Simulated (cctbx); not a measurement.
# Diagnosing a refinement

Cell a = 17.4160 Å, b = 8.5910 Å, c = 11.9870 Å, α = 90.00°, β = 109.84°, γ = 90.00°; space group C2/c (no. 15).

Simulated single-crystal data (cctbx): synchrotron X-rays, λ = 0.4959 Å, to d = 0.77 Å, 50 % of the full sphere, strongest reflection 40000 counts, noise from counting, a 1.5 % proportional error and a noise floor of 15 counts (s.d.); no absorption.

An anisotropic refinement with weights 1/σ² prints:

```text
Rint 0.019, 199 unique reflections to 1.60 A
cycle     R1     wR2    GooF  max shift (A)
   1  0.0265  0.0578   2.919   0.01809
   2  0.0090  0.0176   0.891   0.00013
final R1 0.0090 wR2 0.0176 GooF 0.891  parameters 100  data/parameter 2.0
atom        x        y        z      Ueq    occ   su(xyz)  su(Uiso or U11)
Ba1    0.79155  0.62675  0.16726   0.0172  1.000  0.00014  0.0014
Ba2    0.80892  0.08578  0.11313   0.0162  1.000  0.00013  0.0013
Ba3    0.00000  0.83485  0.25000   0.0103  1.000  0.00018  0.0017
Ba4    0.00000  0.34304  0.25000   0.0299  1.000  0.00021  0.0019
Ga1    0.57903  0.93328  0.99791   0.0394  1.000  0.00036  0.0038
Ga2    0.90199  0.25002  0.95112   0.0239  1.000  0.00039  0.0025
Ga3    0.57819  0.56451  0.05719   0.0210  1.000  0.00031  0.0030
P1     0.84792  0.39172  0.03400   0.0278  1.000  0.00074  0.0058
P2     0.97227  0.09721  0.08180   0.0220  1.000  0.00066  0.0063
P3     0.95678  0.42306  0.88133   0.0247  1.000  0.00064  0.0065
N1     0.63380  0.73435  0.00135   0.0404  1.000  0.00193  0.0163
N2     0.83632  0.08900  0.82507   0.0391  1.000  0.00157  0.0170
difference map: max 0.32 min -0.23 rms 0.08
Q1    0.2345  0.1124  0.9114    8    0.33  1.85 A from Ba2
Q2    0.0732  0.2005  0.1994    8    0.23  2.00 A from Ba4
Q3    0.0000  0.4154  0.2500    4    0.23  0.62 A from Ba4
Q4    0.0404  0.0487  0.6613    8    0.22  1.77 A from P2
Q5    0.1275  0.0290  0.4944    8    0.21  1.55 A from Ga3
Q6    0.9970  0.4181  0.6564    8    0.19  1.05 A from P3
```

Q: Accept it or mend it, and why?

Mend it. The fault: data cut at low resolution. Against the right model at the same level, R1 goes from 0.0212 to 0.0090 and GooF from 0.93 to 0.89. The atoms are right, but there are too few data for the parameters: R1 flatters and the s.u.s grow. Data per parameter fall from 17.9 to 2.

The compound is Ba3Ga3P3N2. The right model at the same level gives:

```text
Rint 0.030, 1791 unique reflections to 0.77 A
cycle     R1     wR2    GooF  max shift (A)
   1  0.0669  0.1261   3.153   0.01677
   3  0.0212  0.0372   0.930   0.00007
final R1 0.0212 wR2 0.0372 GooF 0.930  parameters 100  data/parameter 17.9
atom        x        y        z      Ueq    occ   su(xyz)  su(Uiso or U11)
Ba1    0.79170  0.62686  0.16746   0.0169  1.000  0.00004  0.0002
Ba2    0.80889  0.08582  0.11326   0.0142  1.000  0.00004  0.0002
Ba3    0.00000  0.83489  0.25000   0.0094  1.000  0.00005  0.0002
Ba4    0.00000  0.34265  0.25000   0.0287  1.000  0.00007  0.0003
Ga1    0.57878  0.93353  0.99751   0.0368  1.000  0.00009  0.0005
Ga2    0.90189  0.25001  0.95125   0.0229  1.000  0.00008  0.0003
Ga3    0.57829  0.56436  0.05746   0.0196  1.000  0.00008  0.0003
P1     0.84790  0.39160  0.03396   0.0271  1.000  0.00020  0.0009
P2     0.97270  0.09786  0.08214   0.0254  1.000  0.00019  0.0008
P3     0.95693  0.42283  0.88183   0.0217  1.000  0.00019  0.0007
N1     0.63437  0.73520  0.00195   0.0335  1.000  0.00072  0.0032
N2     0.83638  0.08855  0.82404   0.0328  1.000  0.00074  0.0024
difference map: max 1.39 min -1.45 rms 0.35
Q1    0.1665  0.1460  0.1096    8    1.39  1.44 A from N1
Q2    0.0000  0.4305  0.2500    4    1.39  0.75 A from Ba4
Q3    0.0560  0.1276  0.9664    8    1.38  1.16 A from Ga3
Q4    0.1970  0.0435  0.2616    8    1.32  1.51 A from N2
Q5    0.9996  0.0372  0.6136    8    1.30  1.26 A from P2
Q6    0.0171  0.3924  0.6856    8    1.27  1.08 A from P3
```

Isotropic U is held between 0.0001 and 1 Å² by the program, and listed peak heights are interpolated, so they can pass the grid's maximum.

This is a model crystal, built by substitution and not relaxed, with assumed displacement parameters.

Measured cost of the runs behind these results (cctbx, Ba3Ga3P3N2), all on 1 thread of Arm Neoverse V1, shared host:

| run | wall time |
| --- | --- |
| refinement | 0.69 s |
| refinement (altered settings) | 0.53 s |

[Middle refinement cycles are left out of these outputs.]

[Logs are printed without paths, hosts, clocks, repeated set-up lines and the standing remarks that a program may print on its own settings, such as how far it seeks lower states.]
